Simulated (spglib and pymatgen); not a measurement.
# Sc3RhC4: a form to analyse

Data:

```cif
data_C4RhSc3
_chemical_formula_sum 'Sc3 Rh1 C4'
_space_group_name_H-M_alt 'P 1'
_space_group_IT_number 1
_cell_length_a 6.73206
_cell_length_b 6.73206
_cell_length_c 6.73206
_cell_angle_alpha 150.687
_cell_angle_beta 141.205
_cell_angle_gamma 49.356
loop_
_space_group_symop_operation_xyz
  'x, y, z'
loop_
_atom_site_label
_atom_site_type_symbol
_atom_site_fract_x
_atom_site_fract_y
_atom_site_fract_z
_atom_site_occupancy
Sc1 Sc 0.50000 0.50000 0.00000 1
Sc2 Sc 0.81099 0.31099 0.50000 1
Sc3 Sc 0.18901 0.68901 0.50000 1
Rh1 Rh 0.00000 0.00000 0.00000 1
C1 C 0.21055 0.87149 0.33906 1
C2 C 0.78945 0.12851 0.66094 1
C3 C 0.53243 0.87149 0.66094 1
C4 C 0.46757 0.12851 0.33906 1
```

Reduce this cell to its standard setting and name the space group.

Orthorhombic, point group mmm, Pearson symbol oI16; the primitive cell holds 8 atoms. Sites, in one of the equivalent choices of origin:

Space group Immm (No. 71); a = 3.4067 Å, b = 4.4717 Å, c = 12.2344 Å, α = β = γ = 90.00°

```
atom  site  symmetry       x       y       z
----  ----  --------  ------  ------  ------
Sc      2c       mmm  0.0000  0.0000  0.5000
Sc      4j       mm2  0.5000  0.0000  0.1890
Rh      2a       mmm  0.0000  0.0000  0.0000
C       8l       m..  0.0000  0.3391  0.1285
```

The structure is the DFT-relaxed one (GGA, GGA+U or r2SCAN) of Materials Project entry mp-1078784. Analysis: spglib and pymatgen, 0.01 Å.
